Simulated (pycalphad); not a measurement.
# Effect of Sn content in Al-Sn

Computed with pycalphad from the COST 507 light-alloy database (1999), at 1 atm. The database dates from 1999; later assessments differ in places, in temperatures and in the compounds included. Phase fractions are per mole of atoms.

| alloy | liquidus (°C) | first solid | solidus (°C) | phases at 267 °C |
|---|---|---|---|---|
| Al-4.13Sn (at.%) | 637 | fcc | 229 | fcc 0.96, liquid 0.04 |
| Al-12.37Sn (at.%) | 609 | fcc | 229 | fcc 0.87, liquid 0.13 |
| Al-16.5Sn (at.%) | 601 | fcc | 229 | fcc 0.83, liquid 0.17 |
| Al-24.75Sn (at.%) | 593 | fcc | 229 | fcc 0.74, liquid 0.26 |
